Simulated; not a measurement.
A user runs the unnamed code on a (101) slab of Pt (cut from a parent of space group no. 225; 12 atoms in the cell) and asks whether the run is sound. The aim is a self-consistent single point with DFT, PBE, plane waves, PAW files.

Cell that was meant: a = 3.9917 Å, b = 5.6450 Å, c = 22.9706 Å, α = 90.00°, β = 90.00°, γ = 90.00°.

Part of the input:

Input for the unnamed code:
```yaml
    - { symbol: Pt, position_ang: [1.995826, 1.176049, 13.576497] }
    - { symbol: Pt, position_ang: [0.000000, 5.409834, 14.970606] }
    - { symbol: Pt, position_ang: [1.995826, 3.998572, 13.576497] }
basis:
  ecutwfc: 125.0
kpoints:
  mp_grid: { grid: [5, 4, 1] }
hamiltonian:
```

The program printed (abridged):

```
   [... lines left out ...]
Bands: 130, of which v1, the nominal top of the filled ones, is band 108 counted from 1 (107 counted from 0)
Symmetry: 16 space group operations
Space group: Pmmn (ITA 59), of the structure as read, at distance tolerance 8.0e-5 Å
k-points: 9 of 20
Initial density: superposition of atomic densities (neutral atoms: chi_scale 0, normalization atom)
Initial wavefunctions: pseudopotential atomic-orbital guess
Eigensolver: davidson
Functional: x = pbe(κ = 0.804, μ = 0.2195149727645171), c = pbe(β = 0.06672455060314922)
SCF iter   1: F=—  HF=-149526.088668 eV  |F-HF|=—  |Δ(HF+E_count)|=         —  Δρ=4.02e-1  dr2=1.35e3  ethr=3.10e-3  ⟨swp⟩=6.4  Hψ=4648  notcnv=0
all-band conjugate gradients solve this SCF's bands
preconditioner: auto → LDOS
SCF iter   2: F=—  HF=-149174.830870 eV  |F-HF|=—  |Δ(HF+E_count)|=    3.51e2  S|Δr|=    0.00e0  Δρ=1.60e-1  dr2=1.48e2  ethr=3.10e-3  ⟨swp⟩=5.0  Hψ=3775  notcnv=0  defer=102
   [... lines left out ...]
SCF iter  11: F=—  HF=-149102.213807 eV  |F-HF|=—  |Δ(HF+E_count)|=   5.83e-6  S|Δr|=    0.00e0  Δρ=7.72e-5  dr2=2.22e-5  ethr=8.39e-9  ⟨swp⟩=2.7  Hψ=1564  notcnv=0  defer=93
SCF iter  12: F=—  HF=-149102.213804 eV  |F-HF|=—  |Δ(HF+E_count)|=   3.28e-6  S|Δr|=    0.00e0  Δρ=4.69e-6  dr2=1.61e-7  ethr=8.39e-9  ⟨swp⟩=2.0  Hψ=1746  notcnv=0  defer=93
SCF iter  13: F=-149102.213804 eV  HF=-149102.213804 eV  |F-HF|=1.59e-8  |Δ(HF+E_count)|=   9.03e-8  S|Δr|=    0.00e0  Δρ=1.89e-6  dr2=2.53e-8  ethr=4.63e-11  ⟨swp⟩=19.6  Hψ=6794  notcnv=0
SCF 1 converged in 13 iterations: F = -149102.213804 eV  dr2 = 2.53e-8
Stability not checked (fill_not_monotonic)
Free energy (F): -149102.213804 eV
Internal energy: -149102.234461 eV  (E = F + TS)
E sigma→0 (E₀):  -149102.220689 eV
Entropy (-TS):   0.020657 eV (1.721 meV/atom)
Fermi energy:    4.268369 eV
--- Forces (eV/Å), atoms counted from 1 ---
  atom   1  Pt     0.00000000    -0.00000000    -1.34308342
  atom   2  Pt     0.00000000    -0.00000000    -3.29963176
  atom   3  Pt     0.00000000    -0.00000000    -1.34308342
   [... lines left out ...]
  atom  12  Pt    -0.00000000     0.00000000     1.34308342
--- Stress (GPa, compression-positive) ---
       20.365289       0.000000      -0.000000
        0.000000      11.765541       0.000000
       -0.000000       0.000000      21.462810
  P = ⅓ Tr σ = 17.8645 GPa (178.645 kbar)
  The stress holds the Pulay correction. Without it, at fixed plane waves, as pw.x and ABINIT print it: P = -889.7692 GPa
```

### Question
Can these results be used? Check the input.

### Answer
The run is not sound. The fault is a basis or grid far too coarse for these potentials. The error of an incomplete plane-wave basis or grid does not cancel at such settings. To fix it, restore the cutoff that the potentials need and check convergence. The run converged in 13 iterations without an error; against the sound input the free energy goes up by 99.0 eV/atom and the largest force goes from 0.852 to 3.300 eV/Å.

The sound input it was made from differs as follows (other fixes are possible):
```diff
-basis:
-  ecutwfc: 125.0
```

With that input, the run converged in 12 iterations: free energy E − TS (on the zero of these files) -150290.5943 eV; Fermi level (on the code's own zero) 4.58 eV; pressure averaged over the cell with its vacuum -3.42 GPa; largest force (vector length) 0.852 eV/Å (DFT, PBE, plane waves, PAW files).

On the sound input: the starting cell comes from a database of computed structures (which also holds hypothetical and non-ambient phases and stackings), without a prior relaxation at this level. The slab is cut from that crystal, and its faces are unrelaxed. Its lattice was rescaled in the plane by a random factor within 2.5 % of one. Spin-orbit coupling is off. Spin polarisation is off.
